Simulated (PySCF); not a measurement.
Gas-phase reaction: 3 GeHCl3 + 4 GeH3 ⇌ 2 GeCl2 + 5 GeH3Cl

Energies from PySCF, thermal terms from the rigid-rotor harmonic-oscillator model, ideal gas at 1 bar. † marks an energy on the PBE0/def2-TZVP geometry and frequencies; other levels use their own. MP2 and CCSD(T) freeze the core. 6-31G* has spherical d functions here. Open shells (unrestricted): GeH3 (multiplicity 2); the rest are closed-shell singlets. B3LYP is the form with VWN-RPA correlation. Ge: all electrons, no relativistic terms. GeH3: computed as isolated molecules; such fragments, hydroxides, amides, oligomers or adducts are transient or little studied in the gas. MP2 isn't extrapolated to the basis-set limit. CCSD(T) isn't extrapolated to the basis-set limit.

CCSD(T)/def2-SVP† gives ΔH°(298 K) = -380 kJ.

Q: What do B3LYP/6-31G*, BLYP/def2-TZVP†, MP2/def2-SVP† give?

A: B3LYP/6-31G*: -483 kJ; BLYP/def2-TZVP†: -502 kJ; MP2/def2-SVP†: -354 kJ. For scale, ΔH°(298 K) is -380 kJ at this level, -445 kJ at ωB97M-V/def2-TZVP†, and runs from -761 to -309 kJ over the 20 levels computed.
